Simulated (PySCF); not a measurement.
Gas-phase reaction: i-Si₄H₁₀ + 2 SiHF₃ ⇌ 6 SiHF + 3 H₂

Energies from PySCF, thermal terms from the rigid-rotor harmonic-oscillator model, ideal gas at 1 bar. † marks an energy on the PBE0/def2-TZVP geometry and frequencies; other levels use their own. MP2 and CCSD(T) freeze the core. 6-31G* has spherical d functions here. All species are closed-shell singlets. B3LYP is the form with VWN-RPA correlation. SiHF: computed as isolated molecules; such fragments, hydroxides, amides, oligomers or adducts are transient or little studied in the gas. MP2 isn't extrapolated to the basis-set limit; its ΔH°(298 K) is 1370.0 kJ in def2-SVP and 1395.4 kJ in def2-TZVPP. CCSD(T) isn't extrapolated to the basis-set limit. The harmonic model lacks anharmonicity and excited electronic states, which grow with temperature; levels with a mode under 35 cm⁻¹ are left out. Internal rotation in i-Si₄H₁₀ is treated as a harmonic vibration of one conformer, which makes the entropy rough.

| level | ΔE electronic, kJ | ΔH°(298 K), kJ | ΔS°(298 K), J/K | ΔG°(800 K), kJ |
|---|---|---|---|---|
| B3LYP/6-31G* | 1337 | 1263 | 860 | 576 |
| CCSD(T)/def2-SVP† | 1349 | 1277 | 861 | 589 |
| HF/def2-TZVP† | 1388 | 1316 | 861 | 628 |
| MP2/def2-TZVPP† | 1467 | 1395 | 861 | 707 |
| PBE/def2-TZVP† | 1373 | 1302 | 861 | 614 |
| PBE0/def2-SVP† | 1475 | 1404 | 861 | 716 |
| LDA/def2-TZVP† | 1563 | 1492 | 861 | 804 |
| ωB97M-V/def2-TZVP† | 1348 | 1277 | 861 | 589 |
ΔH° is lowest at B3LYP/6-31G* and highest at LDA/def2-TZVP†. No reference value is set beside these.
